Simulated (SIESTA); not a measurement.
A self-consistent single point of Ca (Fm-3m, 1 atom in the cell) with SIESTA.

Method: GGA PBEsol, numerical atomic orbitals DZP, PseudoDojo PBEsol standard norm-conserving potentials (rewritten from UPF to PSML) (SIESTA).

```
CELL_PARAMETERS angstrom
      0.00000     2.79837     2.79837
      2.79837     0.00000     2.79837
      2.79837     2.79837     0.00000
ATOMIC_POSITIONS crystal
  Ca 0.00000 0.00000 0.00000
```

Reference input (self-consistent single point, DFT, GGA PBEsol, numerical atomic orbitals DZP, PseudoDojo PBEsol standard norm-conserving potentials (rewritten from UPF to PSML)): XC.functional = GGA; XC.authors = PBEsol; potentials = PseudoDojo PBEsol standard; PAO.BasisSize = DZP; PAO.EnergyShift = 0.01 Ry; MeshCutoff = 350 Ry; kgrid.MonkhorstPack = 10 10 10; OccupationFunction = MP; OccupationMPOrder = 0; ElectronicTemperature = 1160.45 K; MaxSCFIterations = 150; SCF.Mixer.Method = Pulay. This run's input differs from it in these lines:

```diff
@@ -26,5 +26,5 @@
 %block kgrid.MonkhorstPack
-   10   0   0  0.0
-    0  10   0  0.0
-    0   0  10  0.0
+   14   0   0  0.0
+    0  14   0  0.0
+    0   0  14  0.0
 %endblock kgrid.MonkhorstPack
@@ -32,3 +32,3 @@
 OccupationMPOrder            0
-ElectronicTemperature        1160.45 K
+ElectronicTemperature        3481.36 K
```

The program printed (abridged):

```
        iscf     Eharris(eV)        E_KS(eV)     FreeEng(eV)     dDmax    Ef(eV) dHmax(eV)
   scf:    1    -1048.512169    -1050.170624    -1050.200153  0.436472 -3.031044  2.346392
   scf:    2    -1050.218092    -1050.194699    -1050.224246  0.040957 -3.051402  1.763463
   scf:    3    -1050.248697    -1050.224423    -1050.254023  0.111673 -3.110126  0.022296
   scf:    4    -1050.224291    -1050.224363    -1050.253975  0.005721 -3.114576  0.074022
   scf:    5    -1050.224459    -1050.224416    -1050.254027  0.004221 -3.112439  0.003200
mix: Pulay -- inversion failed, > SVD [rank/size] 2 / 4
   scf:    6    -1050.224416    -1050.224416    -1050.254027  0.000189 -3.112342  0.000042
mix: Pulay -- inversion failed, > SVD [rank/size] 2 / 5
   scf:    7    -1050.224416    -1050.224416    -1050.254027  0.000002 -3.112340  0.000024
SCF Convergence by DM+H criterion
max |DM_out - DM_in|         :     0.0000023366
max |H_out - H_in|      (eV) :     0.0000238739
SCF cycle converged after 7 iterations

Using DM_out to compute the final energy and forces

siesta: E_KS(eV) =            -1050.2244

siesta: E_KS - E_eggbox =     -1050.2244

siesta: Atomic forces (eV/Ang):
     1    0.000000    0.000000   -0.000000
   Tot    0.000000    0.000000   -0.000000
   Max    0.000000
   Res    0.000000    sqrt( Sum f_i^2 / 3N )
   Max    0.000000    constrained

Stress tensor Voigt[x,y,z,yz,xz,xy] (kbar):      -27.20      -27.20      -27.20       -0.02       -0.02       -0.02
(Free)E + p*V (eV/cell)    -1049.5099
Target enthalpy (eV/cell)    -1050.2540

siesta: Program's energy decomposition (eV):
siesta: FreeEng =     -1050.254027

siesta: Stress tensor (static) (eV/Ang**3):
siesta:    -0.016980   -0.000010   -0.000010
siesta:    -0.000010   -0.016980   -0.000010
siesta:    -0.000010   -0.000010   -0.016980

siesta: Cell volume =         43.827369 Ang**3

siesta: Pressure (static):
siesta:                Solid            Molecule  Units
siesta:           0.00018493          0.00018493  Ry/Bohr**3
siesta:           0.01697963          0.01697963  eV/Ang**3
siesta:          27.20437414         27.20437414  kBar
```

The run converged in 7 iterations. Against the reference run the free energy falls by 13.4 meV/atom and the pressure hardly changes (2.67 to 2.72 GPa).

The starting cell has typed, rounded lattice constants, without a prior relaxation at this level. Its lattice was rescaled by up to half a per cent. Values carry the incompleteness of an atom-centred basis.
